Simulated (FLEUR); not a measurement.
**1 ML Co on Ag(001), 1 substrate layers: parallel and opposed starts**

A self-consistent run ends on one state, which hangs on the start. Several orders of 1 ML Co on Ag(001), 1 substrate layers are started in FLEUR and their energies compared.

Calculated with FLEUR MaX-R8.1; LDA (VWN); all-electron FLAPW film, Dirac cores, scalar-relativistic bands.

Most raw output is cut from this account.

### 1. Starting point

The cell holds 2 atoms: 1 Ag and 1 Co. Its edges and angles: a = 2.889 Å, b = 2.889 Å, c = 15.757 Å, α = 90.0°, β = 90.0°, γ = 90.0°. Pseudomorphic film on a typed substrate lattice, hard-sphere layer spacings, unrelaxed. Vacuum lies along c.

### 2. Order 1, typed as ferro +

The parallel start is the test of whether parallel moments hold.

inpgen writes inp.xml from crystal.txt; cutoffs, mixing, functional, smearing and local orbitals are then set in the file. The k list default-1 (kpts.xml, not shown) is a Γ-centred 10×10×1 mesh; where the ranks do not divide the number of points, some are split in two of half the weight.

The input, inp.xml:

```
<?xml version="1.0" encoding="UTF-8" standalone="no"?>
<fleurInput fleurInputVersion="0.39">
   <comment>
      CoAg
   </comment>
   <calculationSetup>
      <cutoffs Kmax="3.6" Gmax="10.8" GmaxXC="10.8" numbands="0"/>
      <scfLoop itmax="120" minDistance="0.00002" maxIterBroyd="15" imix="Anderson" alpha="0.03" precondParam="0.0" spinf="2.0" sdNocoIR="T"/>
      <coreElectrons ctail="T" frcor="F" kcrel="0" coretail_lmax="0"/>
      <xcFunctional name="vwn" relativisticCorrections="F"/>
      <magnetism jspins="2"/>
      <soc l_soc="F" theta="0.0" phi="0.0" spav="F"/>
      <expertModes spex="0" secvar="F"/>
      <geometryOptimization l_f="F" forcealpha="1.0" forcemix="BFGS" epsdisp="0.00001" epsforce="0.00001"/>
      <ldaU l_linMix="F" mixParam="0.05" spinf="1.0"/>
   </calculationSetup>
   <cell>
      <bzIntegration valenceElectrons="34.0" mode="hist" fermiSmearingEnergy="0.00110248">
         <kPointListSelection listName="default-1"/>
         <xi:include xmlns:xi="http://www.w3.org/2001/XInclude" href="kpts.xml"> </xi:include>
      </bzIntegration>
      <xi:include xmlns:xi="http://www.w3.org/2001/XInclude" href="sym.xml"> </xi:include>
      <filmLattice scale="1.0" dVac="8.96" dTilda="11.46">
         <bravaisMatrixFilm>
            <row-1>    5.4592014554650712     0.0000000000000000</row-1>
            <row-2>    0.0000000000000000     5.4592014554650712</row-2>
         </bravaisMatrixFilm>
         <vacuumEnergyParameters vacuum="1" spinUp="-.25" spinDown="-.25"/>
         <vacuumEnergyParameters vacuum="2" spinUp="-.25" spinDown="-.25"/>
      </filmLattice>
   </cell>
   <atomSpecies>
      <species name="Silver (Ag)" element="Ag" atomicNumber="47">
         <mtSphere radius="2.42" gridPoints="801" logIncrement="0.016"/>
         <atomicCutoffs lmax="10" lnonsphr="8"/>
         <electronConfig flipSpins="F">
            <coreConfig>(1s1/2) (2s1/2) (2p1/2) (2p3/2) (3s1/2) (3p1/2) (3p3/2) (4s1/2) (3d3/2) (3d5/2)</coreConfig>
            <valenceConfig>(4p1/2) (4p3/2) (5s1/2) (4d3/2) (4d5/2)</valenceConfig>
            <stateOccupation state="(5s1/2)" spinUp="0.500000" spinDown="0.500000"/>
         </electronConfig>
         <energyParameters s="5" p="5" d="4" f="4"/>
         <lo type="SCLO" l="1" n="4" eDeriv="0"/>
      </species>
      <species name="Cobalt (Co2.001" element="Co" atomicNumber="27">
         <mtSphere radius="2.42" gridPoints="801" logIncrement="0.015"/>
         <atomicCutoffs lmax="10" lnonsphr="8"/>
         <electronConfig flipSpins="F">
            <coreConfig>(1s1/2) (2s1/2) (2p1/2) (2p3/2)</coreConfig>
            <valenceConfig>(3s1/2) (3p1/2) (3p3/2) (4s1/2) (3d3/2) (3d5/2)</valenceConfig>
            <stateOccupation state="(3d3/2)" spinUp="1.5005" spinDown="1.2995"/>
            <stateOccupation state="(3d5/2)" spinUp="3.0" spinDown="1.2"/>
         </electronConfig>
         <energyParameters s="4" p="4" d="3" f="4"/>
         <lo type="SCLO" l="0" n="3" eDeriv="0"/>
         <lo type="SCLO" l="1" n="3" eDeriv="0"/>
      </species>
   </atomSpecies>
   <atomGroups>
      <atomGroup species="Silver (Ag)">
         <filmPos label="                   1">.0000000000 .0000000000 -1.6601585363</filmPos>
         <force calculate="T" relaxXYZ="TTT"/>
      </atomGroup>
      <atomGroup species="Cobalt (Co2.001">
         <filmPos label="                   2">1.000/2.000 1.000/2.000 1.6601585363</filmPos>
         <force calculate="T" relaxXYZ="TTT"/>
      </atomGroup>
   </atomGroups>
   <output dos="F" band="F" slice="F">
      <bandDOS minEnergy="-.5*Htr" maxEnergy="0.5*Htr" sigma="0.015" storeEVData="T"/>
      <plotting iplot="0" polar="F">
         <plot TwoD="T" vec1="  1.0  0.0  0.0" vec2="  0.0  1.0  0.0" vec3="  0.0  0.0  1.0" zero="  0.0  0.0 -0.5" file="plot"/>
      </plotting>
      <moessbauerParams electricFieldGradient="F" isomerShift="F" coreHyperfine="F" valenceHyperfine="F"/>
   </output>
</fleurInput>
```

The input, crystal.txt:

```
CoAg
&input film=T cartesian=F /
2.88888500000  0.00000000000  0.00000000000
0.00000000000  2.88888500000  0.00000000000
0.00000000000  0.00000000000  1.00000000000
1.8897261246
1.0 1.0 1.0

2
47 0.00000000000  0.00000000000  -1.66015853633
27 0.50000000000  0.50000000000  1.66015853633 : 2.001

&kpt div1=10 div2=10 div3=1 gamma=T /
```

Started as:

```sh
$ OMP_NUM_THREADS=1 inpgen -f crystal.txt > inpgen.log  # inp.xml is then edited as shown
$ OMP_NUM_THREADS=1 mpirun -n 4 fleur_MPI > fleur.log
```

The job ended after 27 s (4 MPI ranks of AMD EPYC 9R45, shared host; peak memory 0.32 GiB; 1.8 min of CPU time).

This step gave:

| Quantity | Value |
| --- | --- |
| free energy | -182411.6184 eV |
| program's band gap on this mesh (in a metal only a level spacing) | 0.01568 eV |
| magnetization | 1.904 μB |
| final state | ferromagnetic |
| largest moment | 1.945 μB |

After 34 cycles the largest moment stands at 1.95 μB.

### 3. Run 2 (antiferro q=(0,1/2,0) +-)

Another pattern of signs weighs the neighbour shells otherwise.

The cell is doubled to 4 atoms to hold this order. The mesh is halved along the doubled vector, so that both cells sample the same points. The k list default-1 (kpts.xml, not shown) is a Γ-centred 10×5×1 mesh.

inp.xml: that of step 2 with these lines changed.

```diff
@@ -17,3 +17,3 @@
    <cell>
-      <bzIntegration valenceElectrons="34.0" mode="hist" fermiSmearingEnergy="0.00110248">
+      <bzIntegration valenceElectrons="68.0" mode="hist" fermiSmearingEnergy="0.00110248">
          <kPointListSelection listName="default-1"/>
@@ -25,3 +25,3 @@
             <row-1>    5.4592014554650712     0.0000000000000000</row-1>
-            <row-2>    0.0000000000000000     5.4592014554650712</row-2>
+            <row-2>    0.0000000000000000    10.9184029109301424</row-2>
          </bravaisMatrixFilm>
@@ -56,2 +56,15 @@
       </species>
+      <species name="Cobalt (Co-2.001" element="Co" atomicNumber="27">
+         <mtSphere radius="2.42" gridPoints="801" logIncrement="0.015"/>
+         <atomicCutoffs lmax="10" lnonsphr="8"/>
+         <electronConfig flipSpins="F">
+            <coreConfig>(1s1/2) (2s1/2) (2p1/2) (2p3/2)</coreConfig>
+            <valenceConfig>(3s1/2) (3p1/2) (3p3/2) (4s1/2) (3d3/2) (3d5/2)</valenceConfig>
+            <stateOccupation state="(3d3/2)" spinUp="1.2995" spinDown="1.5005"/>
+            <stateOccupation state="(3d5/2)" spinUp="1.2" spinDown="3.0"/>
+         </electronConfig>
+         <energyParameters s="4" p="4" d="3" f="4"/>
+         <lo type="SCLO" l="0" n="3" eDeriv="0"/>
+         <lo type="SCLO" l="1" n="3" eDeriv="0"/>
+      </species>
    </atomSpecies>
@@ -60,2 +73,3 @@
          <filmPos label="                   1">.0000000000 .0000000000 -1.6601585363</filmPos>
+         <filmPos label="                   2">.0000000000 1.000/2.000 -1.6601585363</filmPos>
          <force calculate="T" relaxXYZ="TTT"/>
@@ -63,3 +77,7 @@
       <atomGroup species="Cobalt (Co2.001">
-         <filmPos label="                   2">1.000/2.000 1.000/2.000 1.6601585363</filmPos>
+         <filmPos label="                   3">1.000/2.000 1.000/4.000 1.6601585363</filmPos>
+         <force calculate="T" relaxXYZ="TTT"/>
+      </atomGroup>
+      <atomGroup species="Cobalt (Co-2.001">
+         <filmPos label="                   4">1.000/2.000 -1.000/4.000 1.6601585363</filmPos>
          <force calculate="T" relaxXYZ="TTT"/>
```

The input, crystal.txt:

```
CoAg
&input film=T cartesian=F /
2.88888500000  0.00000000000  0.00000000000
0.00000000000  5.77777000000  0.00000000000
0.00000000000  0.00000000000  1.00000000000
1.8897261246
1.0 1.0 1.0

4
47 0.00000000000  0.00000000000  -1.66015853633
47 0.00000000000  0.50000000000  -1.66015853633
27 0.50000000000  0.25000000000  1.66015853633 : 2.001
27 0.50000000000  0.75000000000  1.66015853633 : -2.001

&kpt div1=10 div2=5 div3=1 gamma=T /
```

The job ended after 1.7 min (4 MPI ranks; peak memory 0.65 GiB).

Spin moment in the muffin-tin sphere by atom:

```csv
atom,spin moment in the muffin-tin sphere (μB)
Ag1,0.00
Ag2,0.00
Co3,1.91
Co4,-1.91
```

Read from the output:

```yaml
free_energy: -364822.9564 eV
program_s_band_gap_on_this_mesh_in_a_metal_only_a_level_spacing: 2.08e-8 eV
magnetization: 0 μB
final_state: antiferromagnetic
```

It lies 140 meV a seeded atom over the first start, and its largest moment is 1.91 μB against 1.95 μB.

### 4. Run 3 (antiferro q=(1/2,1/2,0) +-)

Reversing part of the moments tests the sign of the couplings between them.

This order needs a doubled cell of 4 atoms. The mesh is halved along the doubled vector, so that both cells sample the same points. The k list default-1 (kpts.xml, not shown) is a Γ-centred 5×10×1 mesh.

inp.xml: that of step 3 with these lines changed.

```diff
@@ -24,4 +24,4 @@
          <bravaisMatrixFilm>
-            <row-1>    5.4592014554650712     0.0000000000000000</row-1>
-            <row-2>    0.0000000000000000    10.9184029109301424</row-2>
+            <row-1>   10.9184029109301424     0.0000000000000000</row-1>
+            <row-2>    5.4592014554650712     5.4592014554650712</row-2>
          </bravaisMatrixFilm>
@@ -73,3 +73,3 @@
          <filmPos label="                   1">.0000000000 .0000000000 -1.6601585363</filmPos>
-         <filmPos label="                   2">.0000000000 1.000/2.000 -1.6601585363</filmPos>
+         <filmPos label="                   2">1.000/2.000 .0000000000 -1.6601585363</filmPos>
          <force calculate="T" relaxXYZ="TTT"/>
@@ -77,3 +77,3 @@
       <atomGroup species="Cobalt (Co2.001">
-         <filmPos label="                   3">1.000/2.000 1.000/4.000 1.6601585363</filmPos>
+         <filmPos label="                   3">.0000000000 1.000/2.000 1.6601585363</filmPos>
          <force calculate="T" relaxXYZ="TTT"/>
@@ -81,3 +81,3 @@
       <atomGroup species="Cobalt (Co-2.001">
-         <filmPos label="                   4">1.000/2.000 -1.000/4.000 1.6601585363</filmPos>
+         <filmPos label="                   4">1.000/2.000 1.000/2.000 1.6601585363</filmPos>
          <force calculate="T" relaxXYZ="TTT"/>
```

The input, crystal.txt:

```
CoAg
&input film=T cartesian=F /
5.77777000000  0.00000000000  0.00000000000
2.88888500000  2.88888500000  0.00000000000
0.00000000000  0.00000000000  1.00000000000
1.8897261246
1.0 1.0 1.0

4
47 0.00000000000  0.00000000000  -1.66015853633
47 0.50000000000  0.00000000000  -1.66015853633
27 0.00000000000  0.50000000000  1.66015853633 : 2.001
27 0.50000000000  0.50000000000  1.66015853633 : -2.001

&kpt div1=5 div2=10 div3=1 gamma=T /
```

Wall time 92 s (4 MPI ranks); peak memory 0.61 GiB.

Spin moment in the muffin-tin sphere by atom:

```csv
atom,spin moment in the muffin-tin sphere (μB)
Ag1,0.00
Ag2,0.00
Co3,1.89
Co4,-1.89
```

Numbers from this step:

* free energy: -364822.7752 eV
* program's band gap on this mesh (in a metal only a level spacing): 0 eV
* magnetization: 0 μB
* final state: antiferromagnetic

It lies 231 meV a seeded atom over the first start, and its largest moment is 1.89 μB against 1.95 μB.

### 5. Order 4, typed as no spin polarisation

Without spin polarisation no moment can form, so the difference from the other runs is what forming moments gains.

The k list default-1 (kpts.xml, not shown) is a Γ-centred 10×10×1 mesh.

inp.xml: that of step 4 with these lines changed.

```diff
@@ -10,3 +10,3 @@
       <xcFunctional name="vwn" relativisticCorrections="F"/>
-      <magnetism jspins="2"/>
+      <magnetism jspins="1"/>
       <soc l_soc="F" theta="0.0" phi="0.0" spav="F"/>
@@ -17,3 +17,3 @@
    <cell>
-      <bzIntegration valenceElectrons="68.0" mode="hist" fermiSmearingEnergy="0.00110248">
+      <bzIntegration valenceElectrons="34.0" mode="hist" fermiSmearingEnergy="0.00110248">
          <kPointListSelection listName="default-1"/>
@@ -24,4 +24,4 @@
          <bravaisMatrixFilm>
-            <row-1>   10.9184029109301424     0.0000000000000000</row-1>
-            <row-2>    5.4592014554650712     5.4592014554650712</row-2>
+            <row-1>    5.4592014554650712     0.0000000000000000</row-1>
+            <row-2>    0.0000000000000000     5.4592014554650712</row-2>
          </bravaisMatrixFilm>
@@ -43,3 +43,3 @@
       </species>
-      <species name="Cobalt (Co2.001" element="Co" atomicNumber="27">
+      <species name="Cobalt (Co)" element="Co" atomicNumber="27">
          <mtSphere radius="2.42" gridPoints="801" logIncrement="0.015"/>
@@ -49,17 +49,4 @@
             <valenceConfig>(3s1/2) (3p1/2) (3p3/2) (4s1/2) (3d3/2) (3d5/2)</valenceConfig>
-            <stateOccupation state="(3d3/2)" spinUp="1.5005" spinDown="1.2995"/>
-            <stateOccupation state="(3d5/2)" spinUp="3.0" spinDown="1.2"/>
-         </electronConfig>
-         <energyParameters s="4" p="4" d="3" f="4"/>
-         <lo type="SCLO" l="0" n="3" eDeriv="0"/>
-         <lo type="SCLO" l="1" n="3" eDeriv="0"/>
-      </species>
-      <species name="Cobalt (Co-2.001" element="Co" atomicNumber="27">
-         <mtSphere radius="2.42" gridPoints="801" logIncrement="0.015"/>
-         <atomicCutoffs lmax="10" lnonsphr="8"/>
-         <electronConfig flipSpins="F">
-            <coreConfig>(1s1/2) (2s1/2) (2p1/2) (2p3/2)</coreConfig>
-            <valenceConfig>(3s1/2) (3p1/2) (3p3/2) (4s1/2) (3d3/2) (3d5/2)</valenceConfig>
-            <stateOccupation state="(3d3/2)" spinUp="1.2995" spinDown="1.5005"/>
-            <stateOccupation state="(3d5/2)" spinUp="1.2" spinDown="3.0"/>
+            <stateOccupation state="(3d3/2)" spinUp="1.400000" spinDown="1.400000"/>
+            <stateOccupation state="(3d5/2)" spinUp="2.100000" spinDown="2.100000"/>
          </electronConfig>
@@ -73,11 +60,6 @@
          <filmPos label="                   1">.0000000000 .0000000000 -1.6601585363</filmPos>
-         <filmPos label="                   2">1.000/2.000 .0000000000 -1.6601585363</filmPos>
          <force calculate="T" relaxXYZ="TTT"/>
       </atomGroup>
-      <atomGroup species="Cobalt (Co2.001">
-         <filmPos label="                   3">.0000000000 1.000/2.000 1.6601585363</filmPos>
-         <force calculate="T" relaxXYZ="TTT"/>
-      </atomGroup>
-      <atomGroup species="Cobalt (Co-2.001">
-         <filmPos label="                   4">1.000/2.000 1.000/2.000 1.6601585363</filmPos>
+      <atomGroup species="Cobalt (Co)">
+         <filmPos label="                   2">1.000/2.000 1.000/2.000 1.6601585363</filmPos>
          <force calculate="T" relaxXYZ="TTT"/>
```

The input, crystal.txt:

```
CoAg
&input film=T cartesian=F /
2.88888500000  0.00000000000  0.00000000000
0.00000000000  2.88888500000  0.00000000000
0.00000000000  0.00000000000  1.00000000000
1.8897261246
1.0 1.0 1.0

2
47 0.00000000000  0.00000000000  -1.66015853633
27 0.50000000000  0.50000000000  1.66015853633

&kpt div1=10 div2=10 div3=1 gamma=T /
```

Elapsed: 11 s, on 4 MPI ranks; peak memory 0.24 GiB; 44 s of CPU time.

This step gave:

| Item | Value |
| --- | --- |
| free energy | -182411.1164 eV |
| program's band gap on this mesh (in a metal only a level spacing) | 0 eV |
| final state | non-magnetic (no spin polarisation) |

It lies 502 meV a seeded atom over the first start.

### 6. Another try

An input with a fault is tried, to see how the program answers.

inp.xml: that of step 2 with these lines changed.

```diff
@@ -7,3 +7,3 @@
       <cutoffs Kmax="3.6" Gmax="10.8" GmaxXC="10.8" numbands="0"/>
-      <scfLoop itmax="120" minDistance="0.00002" maxIterBroyd="15" imix="Anderson" alpha="0.03" precondParam="0.0" spinf="2.0" sdNocoIR="T"/>
+      <scfLoop itmax="100" minDistance="0.00002" maxIterBroyd="15" imix="Anderson" alpha="0.03" precondParam="0.0" spinf="2.0" sdNocoIR="T"/>
       <coreElectrons ctail="T" frcor="F" kcrel="0" coretail_lmax="0"/>
@@ -33,3 +33,3 @@
       <species name="Silver (Ag)" element="Ag" atomicNumber="47">
-         <mtSphere radius="2.42" gridPoints="801" logIncrement="0.016"/>
+         <mtSphere radius="1.00" gridPoints="801" logIncrement="0.016"/>
          <atomicCutoffs lmax="10" lnonsphr="8"/>
@@ -44,3 +44,3 @@
       <species name="Cobalt (Co2.001" element="Co" atomicNumber="27">
-         <mtSphere radius="2.42" gridPoints="801" logIncrement="0.015"/>
+         <mtSphere radius="1.00" gridPoints="801" logIncrement="0.015"/>
          <atomicCutoffs lmax="10" lnonsphr="8"/>
```

crystal.txt is that of step 2.

The job ended after 72 s (4 MPI ranks; peak memory 0.32 GiB).

The run stopped without converging, so none of its numbers is a property of the system.

The fault in the input: spheres far too small.

After 100 cycles the density distance stands at 0.012 me/bohr³, still falling.

Small spheres leave the sharp parts of the states to plane waves, which this Kmax can't hold, and cores leak out.

### 7. Energies of the orders

Free energies are divided by the number of seeded atoms, so that cells of unlike size compare. Wavevectors q in the names are fractions of the primitive cell's reciprocal vectors.

Orders:

```csv
start,final state,typed order kept,energy over the lowest (meV a seeded atom),largest sphere moment (μB),net moment (μB a primitive cell),mesh matched,CPU time (s)
ferro +,ferromagnetic,yes,0,1.945,1.904,yes,108.7
"antiferro q=(0,1/2,0) +-",antiferromagnetic,yes,140.2,1.912,0,yes,416.9
"antiferro q=(1/2,1/2,0) +-",antiferromagnetic,yes,230.7,1.892,0,yes,368.8
no spin polarisation,non-magnetic,-,501.9,0,0,yes,43.94
```

### 8. Spin–orbit coupling, moments along z

Spin–orbit coupling ties the spins to the lattice and lets orbital moments form.

A new self-consistent run of the start ferro +, with the moments along z.

inp.xml: that of step 2 with these lines changed.

```diff
@@ -6,3 +6,3 @@
    <calculationSetup>
-      <cutoffs Kmax="3.6" Gmax="10.8" GmaxXC="10.8" numbands="0"/>
+      <cutoffs Kmax="3.6" Gmax="10.8" GmaxXC="10.8" numbands="74"/>
       <scfLoop itmax="120" minDistance="0.00002" maxIterBroyd="15" imix="Anderson" alpha="0.03" precondParam="0.0" spinf="2.0" sdNocoIR="T"/>
@@ -11,3 +11,3 @@
       <magnetism jspins="2"/>
-      <soc l_soc="F" theta="0.0" phi="0.0" spav="F"/>
+      <soc l_soc="T" theta="0.0" phi="0.0" spav="F"/>
       <expertModes spex="0" secvar="F"/>
```

crystal.txt: that of step 2 with these lines changed.

```diff
@@ -12,2 +12,3 @@
 
+&soc 0.0000000 0.0000000 /
 &kpt div1=10 div2=10 div3=1 gamma=T /
```

Wall time 2.5 min (4 MPI ranks); peak memory 0.4 GiB.

The run stopped without converging, so none of its numbers is a property of the system.

After 120 cycles the density distance stands at 6.1e-4 me/bohr³, above the threshold of 2e-05.

### 9. Outcome

```yaml
lowest_state_found: ferromagnetic (typed ferro +)
largest_site_spin_moment: 1.95 μB
next_finished_state: antiferromagnetic, 140 meV a seeded atom higher
energy_gained_by_spin_polarisation: 502 meV a seeded atom
```

In words: The lowest state found is ferromagnetic, reached from the start ferro +, with moments up to 1.95 μB. The next finished state costs 140 meV a seeded atom. The self-consistent run with spin–orbit coupling gave no result. This is the lowest of 4 finished starts, no proof of the ground state. With one substrate layer the cell is a free-standing, unrelaxed film and no surface.

[Logs and program files are shortened in this print: banners, set-up blocks, solver, clock and traceback lines can be left out without a mark of their own.]

[Logs are printed without paths, hosts, clocks, repeated set-up lines and the standing remarks that a program may print on its own settings, such as how far it seeks lower states.]

[Hosts, paths, dates, database ids (printed as entryN), source tags and the programs' standing remarks are cut or masked in the printed files.]

[Where a cell is said to come from a database of computed structures, the database is the Materials Project.]
